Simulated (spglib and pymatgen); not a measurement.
## BeSiAs₂: a form to analyse

A powder of BeSiAs₂ is tetragonal.

Simulated powder pattern, Cu Kα, λ = 1.54184 Å (kinematic, ideal powder, no thermal factors, no anomalous dispersion; the 18 strongest lines at most, above 1 %, up to 2θ = 90°):

```json
[
 {"2θ (°)": "29.00", "I/Imax (%)": "100"},
 {"2θ (°)": "30.25", "I/Imax (%)": "2.1"},
 {"2θ (°)": "33.58", "I/Imax (%)": "19"},
 {"2θ (°)": "33.68", "I/Imax (%)": "9.6"},
 {"2θ (°)": "38.66", "I/Imax (%)": "3.0"},
 {"2θ (°)": "48.22", "I/Imax (%)": "17"},
 {"2θ (°)": "48.30", "I/Imax (%)": "34"},
 {"2θ (°)": "57.26", "I/Imax (%)": "27"},
 {"2θ (°)": "57.39", "I/Imax (%)": "14"},
 {"2θ (°)": "60.11", "I/Imax (%)": "6.9"},
 {"2θ (°)": "68.70", "I/Imax (%)": "1.2"},
 {"2θ (°)": "70.58", "I/Imax (%)": "5.1"},
 {"2θ (°)": "70.81", "I/Imax (%)": "2.7"},
 {"2θ (°)": "78.05", "I/Imax (%)": "5.2"},
 {"2θ (°)": "78.16", "I/Imax (%)": "11"},
 {"2θ (°)": "80.47", "I/Imax (%)": "2.7"},
 {"2θ (°)": "80.52", "I/Imax (%)": "2.7"},
 {"2θ (°)": "80.69", "I/Imax (%)": "3.0"}
]
```

Index the lines and give the lattice centring and cell parameters.

Centring I, a = 5.338 Å, b = 5.338 Å, c = 10.645 Å, α = 90.00°, β = 90.00°, γ = 90.00°. Lines: 29.00° (112), 30.25° (103), 33.58° (200), 33.68° (004), 38.66° (211), 48.22° (220), 48.30° (204), 57.26° (312), 57.39° (116), 60.11° (224), 68.70° (323), 70.58° (400), 70.81° (008), 78.05° (332), 78.16° (316), 80.47° (420), 80.52° (404), 80.69° (208). The structure behind the pattern has space group I-42d (No. 122); the lines alone need not fix it.

Structure: Materials Project mp-1009087, relaxed with DFT. (spglib and pymatgen; tolerance 0.01 Å.)
